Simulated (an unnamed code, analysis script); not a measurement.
## Free-standing square Ir monolayer, spacing 3.288 Å: anisotropy, cost against accuracy: cost of one run

unnamed code; unnamed-code DFT on spinors with self-consistent spin-orbit coupling, moments typed along an axis; LDA, PAW set soft_1; PAW set soft_1. The cell holds 1 atom.

input.yaml

```yaml
crystal:
  lattice:
    - [3.288, 0.0, 0.0]
    - [0.0, 3.288, 0.0]
    - [0.0, 0.0, 14.0]
  atoms:
    - { symbol: Ir, position: [0.0, 0.0, 0.5], spin: 1.86, spin_axis: [0.0, 0.0, 1.0] }
kpoints:
  mp_grid: { grid: [22, 22, 1] }
hamiltonian:
  xc: lda
  pseudopotentials: { kind: paw_fr, paw: { folder: soft_1 }, xc_functional: pbe }
scf:
  occupations: { method: fermi_dirac, width: 0.1 }
  max_iter: 120
  convergence: { dr2_threshold: 1.0e-08 }
  lower_state_search: "off"
basis:
  ecutwfc: 420.0
magnetization:
  noncollinear: true
  spin_orbit: true
output:
  hubbard: { sites: [{ species: Ir, l: d }] }
```

Run with:

```
> dft run input.yaml --threads 1 --pin off --max-ram 2048MiB --backend cpu --events-out ev --progress --plain --runs-dir out
```

For reference, a run of the same kind (1 atom, 21 k-points, 26 bands, 2,991 plane waves and two-component spinors; 21 SCF cycles) took 41 s and 0.55 GiB on the same hardware.

What time and memory should one allow on 1 thread of Arm Neoverse V1, shared host?

A cutoff of 420 eV is a sphere of radius 10.5 Å⁻¹, so a cell of 151 Å³ holds about V·G³/6π² = 2,958 plane waves. Symmetry cuts the 22×22×1 mesh from 484 to 78 points. The run has 78 k-points, 26 bands, 2,991 plane waves and two-component spinors. Taking the work of a cycle as k-points × spins × bands × plane waves, that is 3.7 times the reference, or 2.5 min at the reference's 21 cycles. The run needed 20 SCF cycles, which makes it about 2.4 min. One copy of the wavefunctions takes 0.18 GiB at 16 bytes a coefficient, against 0.049 GiB in the reference; grids, projectors and work arrays come on top. Measured: about 2 min, with a peak of 0.81 GiB. The estimate holds within 25 %.

[Logs and program files are shortened in this print: banners, set-up blocks, solver, clock and traceback lines can be left out without a mark of their own.]

[Logs are printed without paths, hosts, clocks, repeated set-up lines and the standing remarks that a program may print on its own settings, such as how far it seeks lower states.]

[Hosts, paths, dates, database ids (printed as entryN), source tags and the programs' standing remarks are cut or masked in the printed files.]
